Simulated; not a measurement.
Unnamed-code run on FeSi (R3, 8 atoms in the cell): self-consistent single point.

Level of theory: PBE (plane waves, PAW; the unnamed code).

The change in words: lattice scaled by 0.98. Reference geometry:
```
FeSi
1.0
    4.46755     0.00000     0.00000
    0.00000     4.46755     0.00000
    0.00000     0.00000     4.46755
Fe Si
4 4
Direct
  0.86300   0.63700   0.36300
  0.36300   0.86300   0.63700
  0.14346   0.14346   0.14346
  0.63700   0.36300   0.86300
  0.15700   0.34300   0.65700
  0.65700   0.15700   0.34300
  0.84300   0.84300   0.84300
  0.34300   0.65700   0.15700
```

Reference input (self-consistent single point, DFT, PBE, plane waves, default PAW files): basis.ecutwfc = 30.9 Ry; kpoints.mp_grid.grid = 6 6 6; hamiltonian.xc = pbe; hamiltonian.pseudopotentials = {kind: paw} (the program's default PAW files); scf.occupations.method = fermi_dirac; scf.occupations.width = 0.0037 Ry. This run's input differs from it in these lines:

Input for the unnamed code:
```diff
@@ -2,14 +2,14 @@
   lattice:
-    - [4.467550, 0.000000, 0.000000]
-    - [0.000000, 4.467550, 0.000000]
-    - [0.000000, 0.000000, 4.467550]
+    - [4.378199, 0.000000, 0.000000]
+    - [0.000000, 4.378199, 0.000000]
+    - [0.000000, 0.000000, 4.378199]
   atoms:
-    - { symbol: Fe, position_ang: [3.855496, 2.845829, 1.621721] }
-    - { symbol: Fe, position_ang: [1.621721, 3.855496, 2.845829] }
-    - { symbol: Fe, position_ang: [0.640924, 0.640924, 0.640924] }
-    - { symbol: Fe, position_ang: [2.845829, 1.621721, 3.855496] }
-    - { symbol: Si, position_ang: [0.701405, 1.532370, 2.935180] }
-    - { symbol: Si, position_ang: [2.935180, 0.701405, 1.532370] }
-    - { symbol: Si, position_ang: [3.766145, 3.766145, 3.766145] }
-    - { symbol: Si, position_ang: [1.532370, 2.935180, 0.701405] }
+    - { symbol: Fe, position_ang: [3.778386, 2.788913, 1.589286] }
+    - { symbol: Fe, position_ang: [1.589286, 3.778386, 2.788913] }
+    - { symbol: Fe, position_ang: [0.628105, 0.628105, 0.628105] }
+    - { symbol: Fe, position_ang: [2.788913, 1.589286, 3.778386] }
+    - { symbol: Si, position_ang: [0.687377, 1.501722, 2.876477] }
+    - { symbol: Si, position_ang: [2.876477, 0.687377, 1.501722] }
+    - { symbol: Si, position_ang: [3.690822, 3.690822, 3.690822] }
+    - { symbol: Si, position_ang: [1.501722, 2.876477, 0.687377] }
 basis:
```

Log, with long lists cut:

```
SCF iter   1: F=—  HF=-20469.138821 eV  |F-HF|=—  |Δ(HF+E_count)|=         —  Δρ=1.32e-2  dr2=4.31e-2  ethr=1.77e-3  ⟨swp⟩=6.4  Hψ=7387  notcnv=0  defer=5
all-band conjugate gradients solve this SCF's bands
preconditioner: auto → Resta (q_TF=auto, 2.707 Å⁻¹)
SCF iter   2: F=—  HF=-20469.120977 eV  |F-HF|=—  |Δ(HF+E_count)|=   1.78e-2  Δρ=5.24e-3  dr2=9.64e-3  ethr=5.39e-5  ⟨swp⟩=2.0  Hψ=2551  notcnv=0  defer=43
   [... lines left out ...]
SCF iter   4: F=—  HF=-20469.118159 eV  |F-HF|=—  |Δ(HF+E_count)|=   7.98e-5  Δρ=3.97e-4  dr2=1.19e-4  ethr=6.70e-7  ⟨swp⟩=2.4  Hψ=3041  notcnv=0  defer=43
SCF iter   5: F=—  HF=-20469.118132 eV  |F-HF|=—  |Δ(HF+E_count)|=   2.75e-5  Δρ=6.07e-5  dr2=2.52e-6  ethr=1.48e-7  ⟨swp⟩=2.0  Hψ=2679  notcnv=0  defer=43
SCF iter   6: F=—  HF=-20469.118163 eV  |F-HF|=—  |Δ(HF+E_count)|=   3.11e-5  Δρ=1.64e-5  dr2=1.57e-7  ethr=3.14e-9  ⟨swp⟩=2.0  Hψ=2694  notcnv=0  defer=43
SCF iter   7: F=-20469.118163 eV  HF=-20469.118163 eV  |F-HF|=1.14e-8  |Δ(HF+E_count)|=   2.08e-8  Δρ=6.20e-6  dr2=1.44e-8  ethr=1.25e-10  ⟨swp⟩=7.9  Hψ=8033  notcnv=0
SCF 1 converged in 7 iterations: F = -20469.118163 eV  dr2 = 1.44e-8
Free energy (F): -20469.118163 eV
Internal energy: -20469.081348 eV  (E = F + TS)
E sigma→0 (E₀):  -20469.099755 eV
Entropy (-TS):   -0.036815 eV (-4.602 meV/atom)
Fermi energy:    17.716851 eV
--- Forces (eV/Å), atoms counted from 1 ---
  atom   1  Fe    -0.08045480     0.24324065    -0.05602591
  atom   2  Fe    -0.05602591    -0.08045480     0.24324065
  atom   3  Fe    -0.42645283    -0.42645283    -0.42645283
  atom   4  Fe     0.24324065    -0.05602591    -0.08045480
  atom   5  Si     0.13336580    -0.10940938     0.22571535
  atom   6  Si     0.22571535     0.13336580    -0.10940938
  atom   7  Si     0.07001929     0.07001929     0.07001929
  atom   8  Si    -0.10940938     0.22571535     0.13336580
--- Stress (GPa, compression-positive) ---
       11.484407      -0.270210      -0.270214
       -0.270214      11.484407      -0.270210
       -0.270210      -0.270214      11.484407
  P = ⅓ Tr σ = 11.4844 GPa (114.844 kbar)
  The stress holds the Pulay correction. Without it, at fixed plane waves, as pw.x and ABINIT print it: P = 11.4079 GPa
```

The run converged in 7 iterations. Against the reference run the free energy goes up by 14.7 meV/atom, the pressure goes from -3.50 to 11.48 GPa and the largest force goes from 0.807 to 0.739 eV/Å.

The starting cell has typed, rounded lattice constants, without a prior relaxation at this level. Its lattice was rescaled by up to half a per cent. One atom was moved a little off its site on purpose. For this run, on top of that: lattice scaled by 0.98. Spin polarisation is off. With a pressure of about 11 GPa the cell is away from its equilibrium volume at this level. The unnamed code's pressure includes its estimate of the finite-basis (Pulay) stress.
